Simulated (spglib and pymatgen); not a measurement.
This cell was written in a non-standard basis with a shifted origin.

```cif
data_Na2
_chemical_formula_sum 'Na2'
_space_group_name_H-M_alt 'P 1'
_space_group_IT_number 1
_cell_length_a 6.61026
_cell_length_b 6.42334
_cell_length_c 3.78080
_cell_angle_alpha 91.916
_cell_angle_beta 109.555
_cell_angle_gamma 33.687
loop_
_space_group_symop_operation_xyz
  'x, y, z'
loop_
_atom_site_label
_atom_site_type_symbol
_atom_site_fract_x
_atom_site_fract_y
_atom_site_fract_z
_atom_site_occupancy
Na1 Na 0.24163 0.17897 0.26485 1
Na2 Na 0.24163 0.67897 0.76485 1
```

Reduce this cell to its standard setting and name the space group.

Tetragonal, point group 4/mmm, Pearson symbol tI2; the primitive cell holds 1 atom. Sites, in one of the equivalent choices of origin:

Space group I4/mmm (No. 139); a = b = 3.6718 Å, c = 5.4966 Å, α = β = γ = 90.00°

| atom | site | symmetry | x | y | z |
|---|---|---|---|---|---|
| Na | 2a | 4/mmm | 0.0000 | 0.0000 | 0.0000 |

Structure: Materials Project mp-974920, relaxed with DFT. (spglib and pymatgen; tolerance 0.01 Å.)
